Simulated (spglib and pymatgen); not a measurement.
```cif
data_F24Rb8Ru4Tl4
_chemical_formula_sum 'Rb8 Tl4 Ru4 F24'
_space_group_name_H-M_alt 'Fm-3m'
_space_group_IT_number 225
_space_group_name_Hall '-F 4 2 3'
_cell_length_a 9.32188
_cell_length_b 9.32188
_cell_length_c 9.32188
_cell_angle_alpha 90.000
_cell_angle_beta 90.000
_cell_angle_gamma 90.000
loop_
_atom_site_label
_atom_site_type_symbol
_atom_site_symmetry_multiplicity
_atom_site_Wyckoff_symbol
_atom_site_fract_x
_atom_site_fract_y
_atom_site_fract_z
_atom_site_occupancy
Rb1 Rb 8 c 0.25000 0.25000 0.25000 1
Tl1 Tl 4 b 0.50000 0.50000 0.50000 1
Ru1 Ru 4 a 0.00000 0.00000 0.00000 1
F1 F 24 e 0.00000 0.00000 0.21780 1
```

Task: Do the factor-group analysis of the Γ-point phonons.

Result: Point group m-3m, 10 atoms in the primitive cell, 30 modes. Γ = A1g + Eg + T1g + 2T2g + 5T1u + T2u. Acoustic: T1u. IR active: 4T1u. Raman active: A1g + Eg + 2T2g. Silent: T1g + T2u. (Labels as in phonopy's character tables, standard setting.)

Task: State what symmetry allows for the dielectric, piezoelectric and elastic tensors.

Result: 
| Property | Result |
|---|---|
| Point group | m-3m |
| Centre of inversion | yes |
| Chiral (Sohncke) group | no |
| Spontaneous polarisation | forbidden |
| Dielectric tensor | 1 independent; non-zero ε11, ε22, ε33 |
| Piezoelectric tensor | all zero |
| Elastic tensor | 3 independent; non-zero C11, C12, C13, C22, C23, C33, C44, C55, C66 |

(Cartesian frame: a along x, b in the xy plane; Voigt indices.)

Coordinates from mp-1113854 of the Materials Project (computed, not measured). Worked out with spglib and pymatgen to 0.01 Å.
